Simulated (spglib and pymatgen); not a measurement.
**Mo2P3O11 in C2**

```cif
data_Mo8O44P12
_chemical_formula_sum 'Mo8 P12 O44'
_space_group_name_H-M_alt 'C2'
_space_group_IT_number 5
_space_group_name_Hall 'C 2y'
_cell_length_a 12.14106
_cell_length_b 8.91772
_cell_length_c 9.11986
_cell_angle_alpha 90.000
_cell_angle_beta 114.466
_cell_angle_gamma 90.000
loop_
_atom_site_label
_atom_site_type_symbol
_atom_site_symmetry_multiplicity
_atom_site_Wyckoff_symbol
_atom_site_fract_x
_atom_site_fract_y
_atom_site_fract_z
_atom_site_occupancy
Mo1 Mo 4 c 0.12150 0.23830 0.29320 1
Mo2 Mo 4 c 0.37300 0.25840 0.20580 1
P1 P 4 c 0.39230 0.93550 0.03450 1
P2 P 4 c 0.39300 0.06430 0.53990 1
P3 P 2 b 0.50000 0.53810 0.50000 1
P4 P 2 a 0.00000 0.96100 0.00000 1
O1 O 4 c 0.09160 0.14190 0.46620 1
O2 O 4 c 0.18190 0.34080 0.12190 1
O3 O 4 c 0.04970 0.66660 0.31590 1
O4 O 4 c 0.05010 0.33220 0.82010 1
O5 O 4 c 0.31040 0.15230 0.38470 1
O6 O 4 c 0.07030 0.06330 0.14850 1
O7 O 4 c 0.42670 0.44900 0.35030 1
O8 O 4 c 0.17560 0.43210 0.43140 1
O9 O 4 c 0.40610 0.36620 0.02750 1
O10 O 2 b 0.50000 0.99240 0.50000 1
O11 O 4 c 0.31760 0.06080 0.05570 1
O12 O 2 a 0.00000 0.50990 0.00000 1
```

Q: Do the factor-group analysis of the Γ-point phonons.

A: Point group 2, 32 atoms in the primitive cell, 96 modes. Γ = 46A + 50B. Acoustic: A + 2B. IR active: 45A + 48B. Raman active: 45A + 48B. Silent: none. (Labels as in phonopy's character tables, standard setting.)

The structure is the DFT-relaxed one (GGA, GGA+U or r2SCAN) of Materials Project entry mp-32108. By spglib and pymatgen, symprec 0.01 Å.
